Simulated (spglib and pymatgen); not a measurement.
An unreduced description of a crystal follows.

```xyz
5
Lattice="-5.4724 -1.3181 1.2425 0.8017 4.0156 0.7912 -2.5618 1.1211 -3.0942" Properties=species:S:1:pos:R:3 pbc="T T T"
Cu    -7.2039     0.0010    -1.4764
Cu    -5.5222     1.4482     0.4663
Si    -4.1676     3.4235     0.0605
Si    -2.2844     3.3594    -1.5219
Sr    -2.3460     0.8231     0.4208
```

**Question.** What is the symmetry of this crystal? Give space group, standard cell and sites.

**Answer.** Tetragonal, point group 4/mmm, Pearson symbol tI10; the primitive cell holds 5 atoms. Sites, in one of the equivalent choices of origin:

Space group I4/mmm (No. 139); a = b = 4.1705 Å, c = 9.9059 Å, α = β = γ = 90.00°

| atom | site | symmetry | x | y | z |
|---|---|---|---|---|---|
| Sr | 2a | 4/mmm | 0.0000 | 0.0000 | 0.0000 |
| Si | 4e | 4mm | 0.0000 | 0.0000 | 0.3758 |
| Cu | 4d | -4m2 | 0.0000 | 0.5000 | 0.2500 |

The structure is the DFT-relaxed one (GGA, GGA+U or r2SCAN) of Materials Project entry mp-7877. By spglib and pymatgen, symprec 0.01 Å.
